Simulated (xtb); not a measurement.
xtb input (GFN2-xTB):

```bash
xtb mol.xyz --gfn 2 --sp --chrg 1 --uhf 0
```
mol.xyz:
```
2

Si    -0.00000000    -0.00000000    -0.60350061
F      0.00000000     0.00000000     0.93877873
```

End of the output:

```
         :::::::::::::::::::::::::::::::::::::::::::::::::::::
         ::                     SUMMARY                     ::
         :::::::::::::::::::::::::::::::::::::::::::::::::::::
         :: total energy              -5.982240251689 Eh    ::
         :: gradient norm              0.005460034371 Eh/a0 ::
         :: HOMO-LUMO gap              4.505692431144 eV    ::
         ::.................................................::
         :: SCC energy                -6.003134800525 Eh    ::
         :: -> isotropic ES            0.167973362733 Eh    ::
         :: -> anisotropic ES         -0.000577526187 Eh    ::
         :: -> anisotropic XC         -0.010190026327 Eh    ::
         :: -> dispersion             -0.000311453193 Eh    ::
         :: repulsion energy           0.020894548836 Eh    ::
         :: add. restraining           0.000000000000 Eh    ::
         :: total charge               1.000000000000 e     ::
         :::::::::::::::::::::::::::::::::::::::::::::::::::::

           -------------------------------------------------
          |                Property Printout                |
           -------------------------------------------------

    * Orbital Energies and Occupations

         #    Occupation            Energy/Eh            Energy/eV
      -------------------------------------------------------------
         1        2.0000           -1.2008665             -32.6772
         2        2.0000           -0.9554752             -25.9998
         3        2.0000           -0.8622450             -23.4629
         4        2.0000           -0.8622450             -23.4629
         5        2.0000           -0.8055642             -21.9205 (HOMO)
         6                         -0.6399830             -17.4148 (LUMO)
         7                         -0.6399830             -17.4148
         8                         -0.5112958             -13.9131
         9                         -0.3948163             -10.7435
        10                         -0.3948163             -10.7435
        11                         -0.3393143              -9.2332
        12                         -0.3393143              -9.2332
        13                          0.5826711              15.8553
      -------------------------------------------------------------
                  HL-Gap            0.1655812 Eh            4.5057 eV
             Fermi-level           -0.7227736 Eh          -19.6677 eV
Note: The following floating-point exceptions are signalling: IEEE_DENORMAL
normal termination of xtb

     #   Z          covCN         q      C6AA      α(0)
     1  14 Si       0.706     0.922   199.151    30.668
     2   9 F        0.706     0.078     8.737     3.490

 Mol. C6AA /au·bohr⁶  :        278.533063
 Mol. C8AA /au·bohr⁸  :      16865.575304
 Mol. α(0) /au        :         34.158663

Wiberg/Mayer (AO) data.
largest (>0.10) Wiberg bond orders for each atom

 ---------------------------------------------------------------------------
     #   Z sym  total        # sym  WBO       # sym  WBO       # sym  WBO
 ---------------------------------------------------------------------------
     1  14 Si   1.717 --     2 F    1.717
     2   9 F    1.717 --     1 Si   1.717
 ---------------------------------------------------------------------------

Topologies differ in total number of bonds
Writing topology from bond orders to xtbtopo.mol

molecular dipole:
                 x           y           z       tot (Debye)
 q only:        0.000       0.000      -0.913
   full:       -0.000       0.000      -0.830       2.109
molecular quadrupole (traceless):
                xx          xy          yy          xz          yz          zz
 q only:       -0.722       0.000      -0.722       0.000       0.000       1.445
  q+dip:       -0.477       0.000      -0.477       0.000      -0.000       0.955
   full:        1.017       0.000       1.017       0.000      -0.000      -2.033

           -------------------------------------------------
          | TOTAL ENERGY               -5.982240251689 Eh   |
          | GRADIENT NORM               0.005460034371 Eh/α |
          | HOMO-LUMO GAP               4.505692431144 eV   |
           -------------------------------------------------

------------------------------------------------------------------------
------------------------------------------------------------------------
 total:
 SCF:
```
